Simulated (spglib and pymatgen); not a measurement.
# YbGa₅Co in P4/mmm

Space group P4/mmm (No. 123); a = 4.2215 Å, b = 4.2215 Å, c = 6.7823 Å, α = 90.00°, β = 90.00°, γ = 90.00°

| atom | site | symmetry | x | y | z |
|---|---|---|---|---|---|
| Yb | 1a | 4/mmm | 0.0000 | 0.0000 | 0.0000 |
| Ga | 1c | 4/mmm | 0.5000 | 0.5000 | 0.0000 |
| Ga | 4i | 2mm. | 0.0000 | 0.5000 | 0.3070 |
| Co | 1b | 4/mmm | 0.0000 | 0.0000 | 0.5000 |

In a 2×2×2 supercell of the conventional cell, repeated periodically, the Co atom at (0.0000, 0.0000, 0.5000) of the first cell is removed; no atom relaxes.

**Question.** Which space group has the crystal after this change?

**Answer.** Tetragonal, point group 4/mmm (order 16, from 16), Pearson symbol tP55. Geometry alone; nothing is said of energy. Sites in one of the equivalent settings:

Space group P4/mmm (No. 123); a = 8.4431 Å, b = 8.4431 Å, c = 13.5647 Å, α = 90.00°, β = 90.00°, γ = 90.00°

| atom | site | symmetry | x | y | z |
|---|---|---|---|---|---|
| Yb | 2g | 4mm | 0.0000 | 0.0000 | 0.2500 |
| Yb | 4i | 2mm. | 0.0000 | 0.5000 | 0.2500 |
| Yb | 2h | 4mm | 0.5000 | 0.5000 | 0.2500 |
| Ga | 8r | ..m | 0.2500 | 0.2500 | 0.2500 |
| Ga | 8s | .m. | 0.0000 | 0.2500 | 0.0965 |
| Ga | 8s | .m. | 0.0000 | 0.2500 | 0.4035 |
| Ga | 8t | .m. | 0.2500 | 0.5000 | 0.0965 |
| Ga | 8t | .m. | 0.2500 | 0.5000 | 0.4035 |
| Co | 1b | 4/mmm | 0.0000 | 0.0000 | 0.5000 |
| Co | 2f | mmm. | 0.0000 | 0.5000 | 0.0000 |
| Co | 2e | mmm. | 0.0000 | 0.5000 | 0.5000 |
| Co | 1c | 4/mmm | 0.5000 | 0.5000 | 0.0000 |
| Co | 1d | 4/mmm | 0.5000 | 0.5000 | 0.5000 |

Coordinates from mp-20627 of the Materials Project (computed, not measured). Analysis: spglib and pymatgen, 0.01 Å.
